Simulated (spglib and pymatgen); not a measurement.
# KIO3: one structure

Space group R3c, hexagonal axes (No. 161); a = b = 6.2812 Å, c = 15.4094 Å, α = β = 90.00°, γ = 120.00°

| atom | site | symmetry | x | y | z |
|---|---|---|---|---|---|
| K | 6a | 3. | 0.0000 | 0.0000 | 0.2458 |
| I | 6a | 3. | 0.0000 | 0.0000 | 0.4959 |
| O | 18b | 1 | 0.2465 | 0.3797 | 0.1069 |

Which lines does a powder of this crystal give with Mo Kα radiation (λ = 0.71073 Å)?

Simulated powder pattern, Mo Kα, λ = 0.71073 Å (kinematic, ideal powder, no thermal factors, no anomalous dispersion; the 30 strongest lines at most, above 1 %, up to 2θ = 45°):

```csv
2θ (°),I/Imax (%),hkl
9.17,92,(0 1 -1 2)
12.98,100,(1 0 -1 4)
12.99,86,(1 1 -2 0)
15.93,5.4,(2 0 -2 2)
18.41,57,(0 2 -2 4)
20.59,20,(1 1 -2 6)
20.61,18,(1 2 -3 2)
22.57,20,(0 1 -1 8)
22.60,38,(2 1 -3 4)
22.60,22,(3 0 -3 0)
26.13,17,(2 0 -2 8)
26.16,18,(2 2 -4 0)
27.76,7.9,(0 3 -3 6)+(3 0 -3 6)
27.78,9.4,(3 1 -4 2)
29.29,24,(1 2 -3 8)
29.31,20,(1 3 -4 4)
30.76,4.8,(2 2 -4 6)
32.18,8.9,(4 0 -4 4)
33.50,5.3,(2 1 -3 10)
33.53,4.5,(2 3 -5 2)
34.79,13,(1 1 -2 12)
34.82,11,(3 1 -4 8)
34.84,26,(3 2 -5 4)+(4 1 -5 0)
38.51,5.5,(4 1 -5 6)+(1 4 -5 6)
39.65,7.9,(3 0 -3 12)+(0 3 -3 12)
39.67,6.7,(2 3 -5 8)
39.69,7.3,(0 5 -5 4)+(3 3 -6 0)
41.89,6.0,(2 2 -4 12)
41.93,5.8,(2 4 -6 4)
44.08,4.9,(5 1 -6 4)
```

Structure: Materials Project mp-1080058, relaxed with DFT. Analysis: spglib and pymatgen, 0.01 Å.
